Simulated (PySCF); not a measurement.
Gas-phase reaction: GaH₃.NH₃ + 3 GaNH₂ ⇌ 4 N + 4 GaH₃

Computed with PySCF (xtb for GFN2) and rigid-rotor harmonic-oscillator thermochemistry at 1 bar. † marks an energy on the PBE0/def2-TZVP geometry and frequencies; other levels use their own. MP2 and CCSD(T) freeze the core. Open shells (unrestricted): N (multiplicity 4); the rest are closed-shell singlets. GFN2 has no spin-polarisation term. Ga: all electrons, no relativistic terms. Adducts (GaH₃.NH₃) have no counterpoise correction, and HF, PBE, BLYP, B3LYP and PBE0 lack dispersion. GaH₃.NH₃, GaNH₂, GaH₃: computed as isolated molecules; such fragments, hydroxides, amides, oligomers or adducts are transient or little studied in the gas. MP2 isn't extrapolated to the basis-set limit; its ΔH°(298 K) is 1951.1 kJ in def2-SVP and 2121.1 kJ in def2-TZVPP. CCSD(T) isn't extrapolated to the basis-set limit; its ΔH°(298 K) is 1875.9 kJ in def2-SVP and 2011.7 kJ in def2-TZVPP. The harmonic model lacks anharmonicity and excited electronic states, which grow with temperature; levels with a mode under 35 cm⁻¹ are left out. Soft modes under 120 cm⁻¹ make the harmonic entropy rough for GaH₃.NH₃.

```json
[
 {"level": "BLYP/def2-TZVP†", "ΔE electronic, kJ": "2380", "ΔH°(298 K), kJ": "2255", "ΔS°(298 K), J/K": "449", "ΔG°(2000 K), kJ": "1308"},
 {"level": "CCSD(T)/def2-TZVPP†", "ΔE electronic, kJ": "2137", "ΔH°(298 K), kJ": "2012", "ΔS°(298 K), J/K": "449", "ΔG°(2000 K), kJ": "1065"},
 {"level": "GFN2-xTB", "ΔE electronic, kJ": "3812", "ΔH°(298 K), kJ": "3677", "ΔS°(298 K), J/K": "451", "ΔG°(2000 K), kJ": "2710"},
 {"level": "MP2/def2-SVP†", "ΔE electronic, kJ": "2076", "ΔH°(298 K), kJ": "1951", "ΔS°(298 K), J/K": "449", "ΔG°(2000 K), kJ": "1004"},
 {"level": "MP2/def2-TZVPP†", "ΔE electronic, kJ": "2246", "ΔH°(298 K), kJ": "2121", "ΔS°(298 K), J/K": "449", "ΔG°(2000 K), kJ": "1174"},
 {"level": "PBE0/def2-QZVP†", "ΔE electronic, kJ": "2306", "ΔH°(298 K), kJ": "2180", "ΔS°(298 K), J/K": "449", "ΔG°(2000 K), kJ": "1234"},
 {"level": "PBE0/def2-SVP†", "ΔE electronic, kJ": "2274", "ΔH°(298 K), kJ": "2148", "ΔS°(298 K), J/K": "449", "ΔG°(2000 K), kJ": "1201"},
 {"level": "r2SCAN/def2-TZVP†", "ΔE electronic, kJ": "2219", "ΔH°(298 K), kJ": "2094", "ΔS°(298 K), J/K": "449", "ΔG°(2000 K), kJ": "1147"},
 {"level": "ωB97X-V/def2-TZVP†", "ΔE electronic, kJ": "2253", "ΔH°(298 K), kJ": "2127", "ΔS°(298 K), J/K": "449", "ΔG°(2000 K), kJ": "1180"}
]
```
ΔH° is lowest at MP2/def2-SVP† and highest at GFN2-xTB. No reference value is set beside these.
